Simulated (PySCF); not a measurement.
Constitutional and geometric isomers with formula CH5B3. Isolated molecules, 0 K electronic values unless said otherwise. One relaxed conformer stands for each flexible species; it need not be the lowest. Strings in code marks are SMILES.

Level of theory: TPSSh-D3(BJ)/def2-TZVP // CAM-B3LYP-D3(BJ)/def2-TZVP (PySCF). All candidates: neutral, multiplicity 1. Excitations are Tamm–Dancoff values on a coarser integration grid. The basis has no diffuse functions, so Rydberg states are missing or too high.

```yaml
S1 excitation (TDA): 0.48 eV
LUMO: -4.30 eV
HOMO: -5.56 eV
```

**Question.** Identify which member has these values.
A. `BBB=C`
B. `BB1BC1`
C. `B=BBC`

**Answer.** C, `B=BBC`. The others give `BB1BC1`: 3.96 eV, -2.32 eV, -6.70 eV; `BBB=C`: 3.81 eV, -2.58 eV, -6.45 eV
